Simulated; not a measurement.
Some atoms of an NVE trajectory of Li2O (antifluorite type), a model cell with F and charge-balancing vacancies on random sites, cell Li60O28F4, begun in the crystal structure [in the run: part of the species diffused; mean temperature 1244 K (target 1300 K); density 1.78 g/cm³, volume +11 % from the start crystal's]; time step 1.5 fs, velocity Verlet. These are r2SCAN (plane waves, PAW) values and carry that method's errors. On the run's last frame a denser k-mesh moved the forces by 0.003 eV/Å rms, the static pressure by -0.01 GPa and the free energy by -1 meV/atom, which is about how far such values are converged.

```json
[
 {"atom": "F11", "mass (u)": "18.998", "x y z (Å)": "2.71388 0.17759 2.55818", "v (Å/fs)": "-0.000608 -0.001909 -0.011346", "F (eV/Å)": "0.5579 -0.1859 -0.6766"},
 {"atom": "Li17", "mass (u)": "6.940", "x y z (Å)": "3.99617 4.08202 6.35794", "v (Å/fs)": "-0.015676 -0.016297 0.001835", "F (eV/Å)": "-0.9226 -0.2075 -0.3249"},
 {"atom": "Li49", "mass (u)": "6.940", "x y z (Å)": "6.30182 3.21068 3.35906", "v (Å/fs)": "-0.002567 -0.008987 0.001008", "F (eV/Å)": "-0.7971 0.5299 0.0609"},
 {"atom": "O59", "mass (u)": "15.999", "x y z (Å)": "7.49878 2.80948 -0.09360", "v (Å/fs)": "-0.012541 0.006696 0.005172", "F (eV/Å)": "-1.2431 -0.4693 0.2045"},
 {"atom": "Li62", "mass (u)": "6.940", "x y z (Å)": "5.60383 1.48883 5.75991", "v (Å/fs)": "0.006675 0.008534 -0.016130", "F (eV/Å)": "0.4829 0.9051 -0.6099"},
 {"atom": "O80", "mass (u)": "15.999", "x y z (Å)": "4.95732 7.33496 2.29762", "v (Å/fs)": "-0.003029 -0.001438 0.005971", "F (eV/Å)": "0.8293 0.2122 0.0661"}
]
```

Give their positions one step later.

x' = x + vΔt + FΔt²/(2m), with 1 eV/(Å·u) = 0.0096485 Å/fs².
```tsv
atom	x' y' z' (Å)
F11	2.71329 0.17462 2.54077
Li17	3.97121 4.05725 6.36019
Li49	6.29672 3.19803 3.36067
O59	7.47912 2.81920 -0.08570
Li62	5.61460 1.50304 5.73476
O80	4.95334 7.33295 2.30662
```
